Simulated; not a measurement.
Functionals side by side, with their cost (level): KF (Cm, 2 atoms in the cell)

```
KF
1.0
    0.00000     2.65442     2.65442
    2.65442     0.00000     2.65442
    2.65442     2.65442     0.00000
K F
1 1
Direct
  0.99430   0.00439   0.00069
  0.50570   0.49561   0.49931
```

Program: an electronic-structure code, default PAW files made with PBE; each row names its functional.

Base settings: basis.ecutwfc = 420 eV; kpoints.mp_grid.grid = 6 6 6; hamiltonian.xc = pbe0; hamiltonian.pseudopotentials = {kind: paw} (the program's default PAW files); scf.occupations.method = fermi_dirac; scf.occupations.width = 0.02 eV.

Differences are taken from PBE0, a reference of convenience: it is no measurement, and no ranking of the functionals follows.

Core times come from one kind of shared machine and are given to one figure; runs under 30 s give none.

The starting cell comes from a database of computed structures (which also holds hypothetical and non-ambient phases and stackings), without a prior relaxation at this level. Its atoms were displaced at random from the sites of space group no. 225. The program's pressure includes its estimate of the finite-basis (Pulay) stress.

| level | gap on the mesh less reference (eV) | pressure less reference (GPa) | core time / reference (rough) |
|---|---|---|---|
| PBE | -2.782 | 1.00 | – |
| HSE06 | -0.775 | 0.07 | 1.0 |
| PBE0 | 0.000 | 0.00 | 1 |

Keys are those of the program.
